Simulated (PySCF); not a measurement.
Gas-phase reaction: 2 AlCl2F + 2 AlH3 = 3 AlH2Cl + AlClF2

Method: PySCF energies plus ideal-gas RRHO corrections (1 bar). † marks an energy on the PBE0/def2-TZVP geometry and frequencies; other levels use their own. MP2 and CCSD(T) freeze the core. 6-31G* has spherical d functions here. All species are closed-shell singlets. AlH3, AlH2Cl: computed as isolated molecules; such fragments, hydroxides, amides, oligomers or adducts are transient or little studied in the gas. MP2 isn't extrapolated to the basis-set limit. CCSD(T) isn't extrapolated to the basis-set limit.

```tsv
level	ΔH°(298 K), kJ
BLYP/def2-TZVP†	?
CCSD(T)/def2-SVP†	-21
HF/6-31G*	?
HF/def2-TZVP†	?
MP2/def2-SVP†	-20
MP2/def2-TZVPP†	?
PBE/def2-TZVP†	-27
PBE0/def2-QZVP†	-26
LDA/def2-TZVP†	-26
```

Question: Some entries are withheld; supply them.

Answer: 
- BLYP/def2-TZVP†, ΔH°(298 K), kJ: -28
- HF/6-31G*, ΔH°(298 K), kJ: -27
- HF/def2-TZVP†, ΔH°(298 K), kJ: -25
- MP2/def2-TZVPP†, ΔH°(298 K), kJ: -23
